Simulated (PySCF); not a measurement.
Gas-phase reaction: 3 CH2FCF3 ⇌ 3 CF4 + C3H6 (cyclic)

Method: PySCF energies plus ideal-gas RRHO corrections (1 bar). † marks an energy on the PBE0/def2-TZVP geometry and frequencies; other levels use their own. CCSD(T) freezes the core. All species are closed-shell singlets. B3LYP is the form with VWN-RPA correlation. CCSD(T) isn't extrapolated to the basis-set limit.

```
level                ΔH°(298 K), kJ
-------------------  --------------
B3LYP/def2-TZVP†                  …
BLYP/def2-TZVP†                 -10
CCSD(T)/def2-TZVPP†             -28
HF/def2-TZVP†                   -38
M06-2X/def2-TZVP†               -33
PBE/def2-SVP                      …
PBE/def2-TZVP†                    …
ωB97X-V/def2-TZVP†                …
```

Q: Fill in the missing entries.

A: 
- B3LYP/def2-TZVP†, ΔH°(298 K), kJ: -16
- PBE/def2-SVP, ΔH°(298 K), kJ: -62
- PBE/def2-TZVP†, ΔH°(298 K), kJ: -28
- ωB97X-V/def2-TZVP†, ΔH°(298 K), kJ: -17
